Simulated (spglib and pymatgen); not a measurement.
```cif
data_Co36Si8Y4
_chemical_formula_sum 'Y4 Co36 Si8'
_space_group_name_H-M_alt 'I41/amd :1'
_space_group_IT_number 141
_space_group_name_Hall 'I 4bw 2bw -1bw'
_cell_length_a 9.64973
_cell_length_b 9.64973
_cell_length_c 6.25536
_cell_angle_alpha 90.000
_cell_angle_beta 90.000
_cell_angle_gamma 90.000
loop_
_atom_site_label
_atom_site_type_symbol
_atom_site_symmetry_multiplicity
_atom_site_Wyckoff_symbol
_atom_site_fract_x
_atom_site_fract_y
_atom_site_fract_z
_atom_site_occupancy
Y1 Y 4 b 0.00000 0.00000 0.50000 1
Co1 Co 4 a 0.00000 0.00000 0.00000 1
Co2 Co 32 i 0.20573 0.12367 0.19164 1
Si1 Si 8 c 0.00000 0.25000 0.12500 1
```

### Question
List the strongest reflections for Cu Kα1 radiation (λ = 1.54056 Å).

### Answer
Simulated powder pattern, Cu Kα1, λ = 1.54056 Å (kinematic, ideal powder, no thermal factors, no anomalous dispersion; the 30 strongest lines at most, above 1 %, up to 2θ = 90°):

| 2θ (°) | I/Imax (%) | hkl |
|---|---|---|
| 18.37 | 8.1 | (200) |
| 26.10 | 8.0 | (220) |
| 31.24 | 11 | (301) |
| 31.44 | 8.4 | (112) |
| 34.13 | 8.0 | (202) |
| 36.49 | 21 | (321) |
| 41.15 | 9.2 | (411) |
| 41.30 | 100 | (312) |
| 41.83 | 79 | (420) |
| 44.41 | 28 | (103) |
| 47.56 | 23 | (402) |
| 48.44 | 17 | (213) |
| 49.38 | 63 | (501)+(431) |
| 51.40 | 24 | (422) |
| 52.24 | 8.5 | (303) |
| 53.12 | 6.7 | (521) |
| 55.85 | 8.1 | (323) |
| 63.44 | 10 | (541) |
| 63.55 | 10 | (532) |
| 65.62 | 6.5 | (224) |
| 69.05 | 4.8 | (523) |
| 69.80 | 8.4 | (701) |
| 74.94 | 6.0 | (424) |
| 76.02 | 26 | (552)+(712) |
| 79.43 | 7.6 | (514) |
| 81.88 | 6.5 | (741)+(811) |
| 82.70 | 6.0 | (305) |
| 85.33 | 11 | (534) |
| 87.74 | 5.0 | (831) |
| 89.71 | 5.7 | (624) |

The structure is the DFT-relaxed one (GGA, GGA+U or r2SCAN) of Materials Project entry mp-1191660. (spglib and pymatgen; tolerance 0.01 Å.)
